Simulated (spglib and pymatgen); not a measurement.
Space group C2/m (No. 12); a = 14.1744 Å, b = 11.3965 Å, c = 6.6788 Å, α = γ = 90.00°, β = 112.14°

```tsv
atom	site	symmetry	x	y	z
Os	2a	2/m	0.0000	0.0000	0.0000
Se	4i	m	0.2787	0.0000	0.2680
Br	8j	1	0.1039	0.1531	0.2533
Br	8j	1	0.3711	0.1583	0.2008
Br	4i	m	0.1254	0.0000	0.8215
Br	4i	m	0.1502	0.5000	0.3475
```

Problem. Which reflections appear in the electron diffraction pattern down [112]?

Solution. one of each Friedel pair, out to 0.48 1/Å (kinematic intensities, thin crystal, no double diffraction; above 0.5 % of the strongest):

| hkl | g (1/Å) | d (Å) | I (%) |
|---|---|---|---|
| 1 -1 0 | 0.116 | 8.607 | 6.3 |
| 1 1 -1 | 0.174 | 5.740 | 36 |
| 2 0 -1 | 0.175 | 5.700 | 2.4 |
| 2 -2 0 | 0.232 | 4.303 | 1.8 |
| 0 2 -1 | 0.239 | 4.191 | 0.6 |
| 3 1 -2 | 0.330 | 3.032 | 0.9 |
| 1 -3 1 | 0.332 | 3.008 | 90 |
| 4 -2 -1 | 0.336 | 2.980 | 2.0 |
| 2 2 -2 | 0.348 | 2.870 | 2.7 |
| 3 -3 0 | 0.349 | 2.869 | 2.3 |
| 4 0 -2 | 0.351 | 2.850 | 85 |
| 5 -1 -2 | 0.406 | 2.466 | 7.3 |
| 2 -4 1 | 0.437 | 2.288 | 8.3 |
| 5 -3 -1 | 0.441 | 2.270 | 41 |
| 4 -4 0 | 0.465 | 2.152 | 13 |
| 0 4 -2 | 0.477 | 2.096 | 5.3 |

The structure is the DFT-relaxed one (GGA, GGA+U or r2SCAN) of Materials Project entry mp-1104676. (spglib and pymatgen; tolerance 0.01 Å.)
